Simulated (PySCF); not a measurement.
Gas-phase reaction: CH₂Cl + C₄H₂ → CCl + 2 C₂H₂ (acetylene)

Computed with PySCF (xtb for GFN2) and rigid-rotor harmonic-oscillator thermochemistry at 1 bar. † marks an energy on the PBE0/def2-TZVP geometry and frequencies; other levels use their own. MP2 and CCSD(T) freeze the core. 6-31G* has spherical d functions here. Open shells (unrestricted): CH₂Cl (multiplicity 2), CCl (multiplicity 2, electronic degeneracy 4); the rest are closed-shell singlets. GFN2 has no spin-polarisation term. Spin-orbit splitting is ignored; it lowers the true energy and changes the entropy of CCl. B3LYP is the form with VWN-RPA correlation. CH₂Cl: computed as isolated molecules; such fragments, hydroxides, amides, oligomers or adducts are transient or little studied in the gas. MP2 isn't extrapolated to the basis-set limit; its ΔH°(298 K) is 355.9 kJ in def2-SVP and 344.5 kJ in def2-TZVPP. CCSD(T) isn't extrapolated to the basis-set limit; its ΔH°(298 K) is 321.0 kJ in def2-SVP and 308.0 kJ in def2-TZVPP. The harmonic model lacks anharmonicity and excited electronic states, which grow with temperature; levels with a mode under 35 cm⁻¹ are left out. Warning, point group unlike the PBE0 one: CH₂Cl (HF/6-31G*).

| level | ΔE electronic, kJ | ΔH°(298 K), kJ | ΔS°(298 K), J/K | ΔG°(1000 K), kJ |
|---|---|---|---|---|
| B3LYP/def2-TZVP† | 334 | 325 | 132 | 193 |
| BLYP/def2-TZVP† | 324 | 315 | 132 | 184 |
| CCSD(T)/def2-SVP† | 330 | 321 | 132 | 189 |
| GFN2-xTB | 362 | 357 | 122 | 237 |
| HF/6-31G* | 311 | 300 | 134 | 164 |
| HF/def2-TZVP† | 282 | 273 | 132 | 141 |
| MP2/def2-SVP† | 365 | 356 | 132 | 224 |
| MP2/def2-TZVPP† | 353 | 345 | 132 | 213 |
| r2SCAN/def2-TZVP† | 365 | 356 | 132 | 224 |
| LDA/def2-TZVP† | 420 | 411 | 132 | 279 |
ΔH° is lowest at HF/def2-TZVP† and highest at LDA/def2-TZVP†. No reference value is set beside these.
